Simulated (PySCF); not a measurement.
Gas-phase reaction: Ge3H8 + GeCl4 = 2 GeCl2 + 2 GeH4

Computed with PySCF and rigid-rotor harmonic-oscillator thermochemistry at 1 bar. † marks an energy on the PBE0/def2-TZVP geometry and frequencies. CCSD(T) freezes the core. All species are closed-shell singlets. B3LYP is the form with VWN-RPA correlation. Ge: all electrons, no relativistic terms. CCSD(T) isn't extrapolated to the basis-set limit. The harmonic model lacks anharmonicity and excited electronic states, which grow with temperature; levels with a mode under 35 cm⁻¹ are left out. Internal rotation in Ge3H8 is treated as a harmonic vibration of one conformer, which makes the entropy rough.

```
level               ΔE electronic, kJ  ΔH°(298 K), kJ  ΔS°(298 K), J/K  ΔG°(2500 K), kJ
------------------  -----------------  --------------  ---------------  ---------------
B3LYP/def2-TZVP†                   66              57              290             -568
CCSD(T)/def2-SVP†                 153             144              290             -480
M06-2X/def2-TZVP†                 145             135              290             -489
PBE0/def2-SVP†                    147             138              290             -487
ωB97M-V/def2-TZVP†                129             119              290             -505
ωB97X-V/def2-TZVP†                160             151              290             -474
```
ΔH° is lowest at B3LYP/def2-TZVP† and highest at ωB97X-V/def2-TZVP†. No reference value is set beside these.
